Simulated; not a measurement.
Unnamed-code run on Pt (P6_3/mmc, 4 atoms in the cell): self-consistent single point.

Method: PBE (plane waves, PAW; the unnamed code).

```xyz
4
Lattice="2.7857 0.0000 0.0000 -1.3929 2.4125 0.0000 0.0000 0.0000 8.9630" Properties=species:S:1:pos:R:3 pbc="T T T"
Pt     0.0000     0.0000     0.0000
Pt     0.0000     0.0000     4.4815
Pt     0.0000     1.6083     2.2408
Pt     1.3929     0.8042     6.7223
```

Reference input (self-consistent single point, DFT, PBE, plane waves, default PAW files): basis.ecutwfc = 420 eV; kpoints.mp_grid.grid = 18 18 5; hamiltonian.xc = pbe; hamiltonian.pseudopotentials = {kind: paw} (the program's default PAW files); scf.occupations.method = fermi_dirac; scf.occupations.width = 0.136 eV. This run's input differs from it in these lines:

Input for the unnamed code:
```diff
@@ -13,3 +13,3 @@
 kpoints:
-  mp_grid: { grid: [18, 18, 5] }
+  mp_grid: { grid: [21, 21, 6] }
 hamiltonian:
@@ -18,3 +18,3 @@
 scf:
-  occupations: { method: fermi_dirac, width: 0.136 }
+  occupations: { method: fermi_dirac, width: 0.3 }
 output:
```

Output, abridged:

```
SCF iter   1: F=—  HF=-50092.652377 eV  |F-HF|=—  |Δ(HF+E_count)|=         —  Δρ=4.28e-3  dr2=5.10e-3  ethr=1.77e-3  ⟨swp⟩=5.8  Hψ=30333  notcnv=0  defer=23
all-band conjugate gradients solve this SCF's bands
preconditioner: auto → Kerker (q_TF=auto, 2.811 Å⁻¹)
SCF iter   2: F=—  HF=-50092.656997 eV  |F-HF|=—  |Δ(HF+E_count)|=   4.62e-3  Δρ=2.43e-3  dr2=1.64e-3  ethr=7.08e-6  ⟨swp⟩=2.0  Hψ=13292  notcnv=0  defer=23
SCF iter   3: F=—  HF=-50092.658084 eV  |F-HF|=—  |Δ(HF+E_count)|=   1.09e-3  Δρ=2.41e-4  dr2=2.62e-5  ethr=2.28e-6  ⟨swp⟩=2.2  Hψ=11655  notcnv=0  defer=23
SCF iter   4: F=—  HF=-50092.658063 eV  |F-HF|=—  |Δ(HF+E_count)|=   2.17e-5  Δρ=6.66e-5  dr2=5.32e-6  ethr=3.63e-8  ⟨swp⟩=2.2  Hψ=12399  notcnv=0  defer=23
SCF iter   5: F=—  HF=-50092.658062 eV  |F-HF|=—  |Δ(HF+E_count)|=   2.86e-7  Δρ=2.26e-5  dr2=3.75e-7  ethr=7.39e-9  ⟨swp⟩=1.0  Hψ=8720  notcnv=0  defer=23
SCF iter   6: F=-50092.658062 eV  HF=-50092.658062 eV  |F-HF|=2.11e-10  |Δ(HF+E_count)|=   1.56e-8  Δρ=3.46e-6  dr2=5.39e-9  ethr=1.39e-10  ⟨swp⟩=6.7  Hψ=31856  notcnv=0
SCF 1 converged in 6 iterations: F = -50092.658062 eV  dr2 = 5.39e-9
Free energy (F): -50092.658062 eV
Internal energy: -50091.272515 eV  (E = F + TS)
E sigma→0 (E₀):  -50091.965289 eV
Entropy (-TS):   -1.385548 eV (-346.387 meV/atom)
Fermi energy:    23.546099 eV
--- Forces (eV/Å), atoms counted from 1 ---
  atom   1  Pt    -0.00000000    -0.00000000    -0.00000000
   [... zero for the other atoms too ...]
--- Stress (GPa, compression-positive) ---
       11.672966       0.000000      -0.000000
        0.000000      11.672966      -0.000000
       -0.000000      -0.000000      17.653239
  P = ⅓ Tr σ = 13.6664 GPa (136.664 kbar)
  The stress holds the Pulay correction. Without it, at fixed plane waves, as pw.x and ABINIT print it: P = 13.5879 GPa
```

The run converged in 6 iterations. Against the reference run the free energy goes down by 156 meV/atom and the pressure goes from 12.04 to 13.67 GPa.

The starting cell was generated: these elements placed on a structure prototype, without a prior relaxation; it need not be a known phase or ordering of this composition. Spin polarisation is off. With a pressure of about 14 GPa the cell is away from its equilibrium volume at this level. The unnamed code's pressure includes its estimate of the finite-basis (Pulay) stress.
